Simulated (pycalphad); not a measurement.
**Effect of Cu content in Al-Mg-Cu**

Computed with pycalphad from the COST 507 light-alloy database (1999), at 1 atm. The data set is of 1999 and partly superseded. Amounts are mole fractions of atoms.

```csv
alloy,liquidus (K),first solid,solidus (K),phases at 600 K
Al-0.38Mg-5.03Cu (at.%),902,fcc,814,"fcc 0.86, ALCU_THETA 0.14"
Al-0.38Mg-6.71Cu (at.%),892,fcc,814,"fcc 0.80, ALCU_THETA 0.20"
Al-0.38Mg-10.07Cu (at.%),871,fcc,813,"fcc 0.70, ALCU_THETA 0.30"
Al-0.38Mg-13.42Cu (at.%),849,fcc,812,"fcc 0.60, ALCU_THETA 0.40"
Al-0.38Mg-20.13Cu (at.%),833,ALCU_THETA,806,"ALCU_THETA 0.60, fcc 0.39, SPHASE under 0.01"
Al-0.38Mg-26.84Cu (at.%),859,ALCU_THETA,790,"ALCU_THETA 0.80, fcc 0.19, SPHASE 0.01"
```

Database names, with the compositions (at.%) that they take in these runs: ALCU_THETA: Al 67 Cu 32; SPHASE: Al 50 Mg 25 Cu 25.
